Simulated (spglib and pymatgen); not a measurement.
Film: BiF3, Pnma (No. 62), a = 6.5476 Å, b = 7.0683 Å, c = 4.6748 Å, α = β = γ = 90.00°.

Substrate: TiO2, P4₂/mnm (No. 136), a = b = 4.5998 Å, c = 2.9592 Å, α = β = γ = 90.00°; face (001).

**Question.** Find a small coincidence cell for low-index faces of BiF3 on TiO2 (001), and its misfit.

**Answer.** This is not unique; one that fits is lattice matching after Zur and McGill, cells up to 250 Å², about 3 % in length and 1 % in angle, strain as put on the film; geometry alone, chemistry at the interface ignored.

```csv
film face,film meshes,substrate meshes,area (Å²),side 1 (Å),side 2 (Å),angle (°),strain 1 (%),strain 2 (%)
(100),2,3,63.5,4.60,13.80,90.0,-1.6,-2.4
(010),5,7,148.1,4.60,32.20,90.0,-1.6,-1.6
(001),none,–,–,–,–,–,–,–
(110),none,–,–,–,–,–,–,–
```

TiO2: Coordinates from mp-2657 of the Materials Project (computed, not measured).

Structure: Materials Project mp-23237, relaxed with DFT. By spglib and pymatgen, symprec 0.01 Å.
